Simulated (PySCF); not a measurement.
Gas-phase reaction: 2 SiH₄ + 3 SiCl = 3 SiHCl + Si₂H₅

Computed with PySCF and rigid-rotor harmonic-oscillator thermochemistry at 1 bar. † marks an energy on the PBE0/def2-TZVP geometry and frequencies; other levels use their own. CCSD(T) freezes the core. 6-31G* has spherical d functions here. Open shells (unrestricted): SiCl (multiplicity 2, electronic degeneracy 4), Si₂H₅ (multiplicity 2); the rest are closed-shell singlets. Spin-orbit splitting is ignored; it lowers the true energy and changes the entropy of SiCl. B3LYP is the form with VWN-RPA correlation. SiHCl, Si₂H₅: computed as isolated molecules; such fragments, hydroxides, amides, oligomers or adducts are transient or little studied in the gas. CCSD(T) isn't extrapolated to the basis-set limit; its ΔH°(298 K) is -78.5 kJ in def2-SVP and -96.8 kJ in def2-TZVPP. The harmonic model lacks anharmonicity and excited electronic states, which grow with temperature; levels with a mode under 35 cm⁻¹ are left out. Internal rotation in Si₂H₅ is treated as a harmonic vibration of one conformer, which makes the entropy rough.

ΔH° and ΔS° at 298 K: B3LYP/6-31G* -74 kJ, -79 J/K; B3LYP/def2-TZVP† -79 kJ, -79 J/K; CCSD(T)/def2-SVP† -78 kJ, -79 J/K.

**Question.** With the heat capacities included, give log10 K (1 bar) at 600, 1200, 1800, 2000, 2500 K from B3LYP/6-31G*, B3LYP/def2-TZVP†, CCSD(T)/def2-SVP†.

**Answer.** 
```csv
T (K),B3LYP/6-31G*,B3LYP/def2-TZVP†,CCSD(T)/def2-SVP†
600,2.4,2.9,2.8
1200,-0.5,-0.3,-0.3
1800,-1.5,-1.3,-1.3
2000,-1.6,-1.5,-1.5
2500,-1.9,-1.8,-1.8
```
